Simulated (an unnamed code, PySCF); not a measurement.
The pair A = H2O (SMILES O) (first 3 atoms), B = C3H8O (SMILES CC(C)O); geometry from B3LYP-D3(BJ)/def2-TZVP.
(charge 0, multiplicity 1):
```xyz
15

O     -0.5100    -0.2500     0.8198
H     -0.8964     0.4894     0.3410
H     -0.8404    -0.1695     1.7318
C      1.0367    -1.1828     3.9209
C      0.1286    -0.0105     4.2592
C      0.6992     1.3225     3.8152
O     -1.1505    -0.1470     3.6011
H      1.9991    -1.0795     4.4260
H      1.2091    -1.2297     2.8445
H      0.5937    -2.1288     4.2431
H     -0.0485     0.0160     5.3412
H      0.0072     2.1317     4.0504
H      0.8784     1.3152     2.7388
H      1.6447     1.5164     4.3234
H     -1.5391    -0.9918     3.8550
```

Run with the unnamed code (Gaussian basis) for Hartree–Fock, density functionals and correlated methods; PySCF for the dispersion terms.

The monomers are drawn apart, rigid, along the line of their centres of mass. Counterpoise-corrected interaction energies (kcal/mol):

```csv
level,R = 3.888 Å,R = 4.646 Å
PBE/def2-TZVPPD,-3.4906,-1.6164
PBE-D3(BJ)/def2-TZVPPD,-4.1420,-1.9106
wB97M-V/def2-TZVPPD,-3.8938,-1.8004
```

Q: R is the distance of the centres of mass. Find the local exponent m of E ∝ R⁻ᵐ between the two points.

A: 
m = ln(E₁/E₂)/ln(R₂/R₁): PBE/def2-TZVPPD 4.3; PBE-D3(BJ)/def2-TZVPPD 4.3; wB97M-V/def2-TZVPPD 4.3. For scale, two fixed dipoles give m = 3, dipole and quadrupole 4, quadrupoles 5, and dispersion or dipole-induced dipole 6 at long range; at these distances several terms mix, and what is left of overlap and damping shifts m, so it need not match one of them.

The unnamed code is a quantum-chemistry and plane-wave program.
